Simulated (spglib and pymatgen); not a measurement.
NdBiO₄: a form to analyse

```
CELL_PARAMETERS angstrom
      3.67580    -5.69067     0.00000
      3.67580     5.69067     0.00000
     -3.40181     0.00000     4.09858
ATOMIC_POSITIONS crystal
  Nd 0.86330 0.13670 0.75000
  Nd 0.13670 0.86330 0.25000
  Bi 0.40214 0.59786 0.75000
  Bi 0.59786 0.40214 0.25000
  O  0.44952 0.88174 0.66639
  O  0.55048 0.11826 0.33361
  O  0.11826 0.55048 0.83361
  O  0.88174 0.44952 0.16639
  O  0.76390 0.70884 0.72960
  O  0.23610 0.29116 0.27040
  O  0.29116 0.23610 0.77040
  O  0.70884 0.76390 0.22960
```

Write the same structure as an XYZ file.


```xyz
12
Lattice="3.6758 -5.6907 0.0000 3.6758 5.6907 0.0000 -3.4018 0.0000 4.0986" Properties=species:S:1:pos:R:3 pbc="T T T"
Nd     1.1244    -4.1348     3.0739
Nd     2.8253     4.1348     1.0246
Bi     1.1244     1.1138     3.0739
Bi     2.8253    -1.1138     1.0246
O      2.6265     2.4596     2.7313
O      1.3233    -2.4596     1.3673
O     -0.3776     2.4596     3.4166
O      4.3274    -2.4596     0.6820
O      2.9315    -0.3133     2.9903
O      1.0183     0.3133     1.1083
O     -0.6827    -0.3133     3.1575
O      4.6324     0.3133     0.9410
```

Coordinates from mp-756400 of the Materials Project (computed, not measured). Worked out with spglib and pymatgen to 0.01 Å.
